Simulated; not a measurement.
A run for the program: R-HF/def2-TZVPP on C2H2 (SMILES [C]=C).

Input for the program:
```yaml
crystal:
  periodic: [false, false, false]
  atoms:
    - {symbol: C, position_ang: [-0.43343282, 0.06814013, 0.18061539]}
    - {symbol: C, position_ang: [0.74575373, -0.11724021, -0.31076234]}
    - {symbol: H, position_ang: [-0.59376615, 0.80163211, 0.96717138]}
    - {symbol: H, position_ang: [-1.28015931, -0.50703162, -0.18628964]}
basis:
  gaussian:
    orbitals: def2-TZVPP
hamiltonian:
  xc: {name: HF}
accuracy: high
relax: {f_tol: 0.0005, max_steps: 60}
scf: {lower_state_search: off}
output: {forces: true}
```

Output:

```
WARN dft: RAYON_NUM_THREADS=1 ignored (pool sized by the plan → 1); use --threads N
Functional definition: HF
these checks for a lower state are left out or cut short: stability, starts, cluster_reference, orbital_swaps, neighbouring_geometries, increment
integrals: 0.09 GiB planned
1594 factors; integrals over basis functions are off by at most 1.8e-9 eV
mean field: 0.17 GiB planned
mean field evaluation 1: about -2088.2241 eV, gradient 2.2e1 eV
mean field evaluation 2: about -2088.2246 eV, gradient 2.2e1 eV
mean field evaluation 4: about -2089.6934 eV, gradient 2.6e0 eV
mean field evaluation 8: about -2089.7380 eV, gradient 9.7e-2 eV
mean field -2089.73807339 eV, -76.7964577216 hartree, gradient 1.8e-8 eV, S^2 0.000000; 0 other end points of the search recorded, 0 dependent functions left out
the calculation of the forces begins
reference -2089.73807339 eV, -76.7964577216 hartree; 7, 7 occupied and 83, 83 virtual orbitals, 1594 factors
relax step   1: F+E_penalty+E_count = -2089.73807339 eV  Δ(F+E_penalty+E_count) = +0.000e0 eV  max|allowed force component| = 3.677e-1 eV/Å  Δτ_max = 0.0000 Å  (22 SCF iters, accepted)
these checks for a lower state are left out or cut short: stability, starts, cluster_reference, orbital_swaps, neighbouring_geometries, increment
integrals: 0.09 GiB planned
1594 factors; integrals over basis functions are off by at most 1.8e-9 eV
mean field: 0.17 GiB planned
mean field evaluation 16: about -2089.7440 eV, gradient 7.9e-3 eV
mean field -2089.74404760 eV, -76.7966772701 hartree, gradient 2.7e-8 eV, S^2 0.000000; 0 other end points of the search recorded, 0 dependent functions left out
the calculation of the forces begins
reference -2089.74404760 eV, -76.7966772701 hartree; 7, 7 occupied and 83, 83 virtual orbitals, 1594 factors
relax step   2: F+E_penalty+E_count = -2089.74404760 eV  Δ(F+E_penalty+E_count) = -5.974e-3 eV  max|allowed force component| = 1.135e-1 eV/Å  Δτ_max = 0.0077 Å  (23 SCF iters, accepted)
these checks for a lower state are left out or cut short: stability, starts, cluster_reference, orbital_swaps, neighbouring_geometries, increment
integrals: 0.09 GiB planned
1594 factors; integrals over basis functions are off by at most 1.8e-9 eV
mean field: 0.17 GiB planned
mean field -2089.74463379 eV, -76.7966988120 hartree, gradient 2.8e-8 eV, S^2 0.000000; 0 other end points of the search recorded, 0 dependent functions left out
the calculation of the forces begins
reference -2089.74463379 eV, -76.7966988120 hartree; 7, 7 occupied and 83, 83 virtual orbitals, 1594 factors
relax step   3: F+E_penalty+E_count = -2089.74463379 eV  Δ(F+E_penalty+E_count) = -5.862e-4 eV  max|allowed force component| = 3.290e-2 eV/Å  Δτ_max = 0.0033 Å  (24 SCF iters, accepted)
these checks for a lower state are left out or cut short: stability, starts, cluster_reference, orbital_swaps, neighbouring_geometries, increment
integrals: 0.09 GiB planned
1594 factors; integrals over basis functions are off by at most 1.8e-9 eV
mean field: 0.17 GiB planned
mean field evaluation 32: about -2089.7447 eV, gradient 1.7e-5 eV
mean field -2089.74469134 eV, -76.7967009269 hartree, gradient 8.4e-9 eV, S^2 0.000000; 0 other end points of the search recorded, 0 dependent functions left out
the calculation of the forces begins
reference -2089.74469134 eV, -76.7967009269 hartree; 7, 7 occupied and 83, 83 virtual orbitals, 1594 factors
relax step   4: F+E_penalty+E_count = -2089.74469134 eV  Δ(F+E_penalty+E_count) = -5.755e-5 eV  max|allowed force component| = 2.096e-2 eV/Å  Δτ_max = 0.0022 Å  (17 SCF iters, accepted)
these checks for a lower state are left out or cut short: stability, starts, cluster_reference, orbital_swaps, neighbouring_geometries, increment
integrals: 0.09 GiB planned
1594 factors; integrals over basis functions are off by at most 1.8e-9 eV
mean field: 0.17 GiB planned
mean field -2089.74469134 eV, -76.7967009270 hartree, gradient 4.7e-9 eV, S^2 0.000000; 0 other end points of the search recorded, 0 dependent functions left out
the calculation of the forces begins
reference -2089.74469134 eV, -76.7967009270 hartree; 7, 7 occupied and 83, 83 virtual orbitals, 1594 factors
relax step   5: F+E_penalty+E_count = -2089.74469134 eV  Δ(F+E_penalty+E_count) = -2.784e-9 eV  max|allowed force component| = 2.230e-2 eV/Å  Δτ_max = 0.0004 Å  (18 SCF iters, accepted)
these checks for a lower state are left out or cut short: stability, starts, cluster_reference, orbital_swaps, neighbouring_geometries, increment
integrals: 0.09 GiB planned
1594 factors; integrals over basis functions are off by at most 1.8e-9 eV
mean field: 0.17 GiB planned
mean field -2089.74469461 eV, -76.7967010470 hartree, gradient 2.5e-8 eV, S^2 0.000000; 0 other end points of the search recorded, 0 dependent functions left out
the calculation of the forces begins
reference -2089.74469461 eV, -76.7967010470 hartree; 7, 7 occupied and 83, 83 virtual orbitals, 1594 factors
relax step   6: F+E_penalty+E_count = -2089.74469461 eV  Δ(F+E_penalty+E_count) = -3.265e-6 eV  max|allowed force component| = 2.216e-5 eV/Å  Δτ_max = 0.0002 Å  (16 SCF iters, accepted)
Total energy: -2089.74469461 eV, -76.7967010470 hartree
Atom 0 at    -0.439837     0.069147     0.183284 Å, force     0.000013    -0.000002    -0.000006 eV/Å
Atom 1 at     0.734708    -0.115504    -0.306160 Å, force    -0.000022     0.000003     0.000009 eV/Å
Atom 2 at    -0.586233     0.797987     0.961532 Å, force     0.000004    -0.000002    -0.000003 eV/Å
Atom 3 at    -1.270242    -0.506130    -0.187922 Å, force     0.000005     0.000000    -0.000001 eV/Å
Dipole moment:    -0.450936     0.070892     0.187909 e Å
Checks for a lower state left out: stability, starts, cluster_reference, orbital_swaps, neighbouring_geometries, increment
```

The calculation finished and met its thresholds.

Cost: about 16 core-seconds (a rough figure).
